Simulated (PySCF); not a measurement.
Vertical excitations of a molecule C3H9Al from TDDFT-PBE/def2-SVPD (PySCF), as energy in eV (oscillator strength): 3.92 (0.001), 4.93 (0.000), 5.84 (0.002), 5.97 (0.006), 6.01 (0.001), 6.53 (0.050), 6.76 (0.179), 6.77 (0.015), 6.86 (0.000), 7.03 (0.000). Lowest triplet (TDA): 3.65 eV. The structure is a stationary point at ωB97X-D3(BJ)/def2-SVP. The values are those of a single conformer.

Problem. Which molecule gave these data?
A. CC[CH2][AlH2]
B. C[CH](C)[AlH2]
C. [CH3][Al]([CH3])[CH3]
D. C[CH2][AlH][CH3]

Solution. B, C[CH](C)[AlH2]
